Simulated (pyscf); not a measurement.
Optimised with ωB97X-D3(BJ)/def2-SVP in PySCF.

Task: H₃Si–O–SiH₂–Cl (SMILES [SiH3]O[SiH2]Cl) + H₂O (SMILES O) → HO–SiH₂–O–SiH₃ (SMILES O[SiH2]O[SiH3]) + HCl (SMILES Cl)
Surface: singlet. Broken: Cl–Si, H–O. Formed: O–Si, Cl–H. Give ΔE‡ and ΔE from ωB97M-D3(BJ)/def2-TZVP, relative to the separated reactants.

Result: ΔE‡ = 0.71 eV, ΔE = -0.04 eV. Zero-point energy shifts the barrier by +0.09 eV. It is a four-centre exchange, with an imaginary mode of 178i cm⁻¹. On the reactant side the descent ends in a complex (not fully relaxed), 0.18 eV under the separated species and 0.91 eV under the saddle at ωB97X-D3(BJ)/def2-TZVP. On the product side the descent ends in a complex (not fully relaxed), 0.26 eV under the separated species and 0.95 eV under the saddle at ωB97X-D3(BJ)/def2-TZVP. This is the saddle that the search found; another between the same sides may lie lower.
